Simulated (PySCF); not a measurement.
Gas-phase reaction: 2 SnHCl₃ + H₂ = 2 SnH₂Cl₂ + 2 Cl

Computed with PySCF (xtb for GFN2) and rigid-rotor harmonic-oscillator thermochemistry at 1 bar. † marks an energy on the PBE0/def2-TZVP geometry and frequencies; other levels use their own. MP2 freezes the core. Open shells (unrestricted): Cl (multiplicity 2); the rest are closed-shell singlets. GFN2 has no spin-polarisation term. Spin-orbit splitting is ignored; it lowers the true energy and changes the entropy of Cl. B3LYP is the form with VWN-RPA correlation. Sn: scalar-relativistic def2 core potential, no spin-orbit coupling. SnHCl₃, SnH₂Cl₂: computed as isolated molecules; such fragments, hydroxides, amides, oligomers or adducts are transient or little studied in the gas. MP2 isn't extrapolated to the basis-set limit.

```csv
level,"ΔH°(298 K), kJ"
B3LYP/def2-TZVP†,535
BLYP/def2-TZVP†,___
GFN2-xTB,518
HF/def2-TZVP†,___
M06-2X/def2-TZVP†,___
MP2/def2-SVP†,___
PBE/def2-TZVP†,575
PBE0/def2-TZVP,558
r2SCAN/def2-TZVP†,576
ωB97X-V/def2-TZVP†,563
```

**Question.** Complete the blanks.

**Answer.** 
- BLYP/def2-TZVP†, ΔH°(298 K), kJ: 537
- HF/def2-TZVP†, ΔH°(298 K), kJ: 401
- M06-2X/def2-TZVP†, ΔH°(298 K), kJ: 591
- MP2/def2-SVP†, ΔH°(298 K), kJ: 534
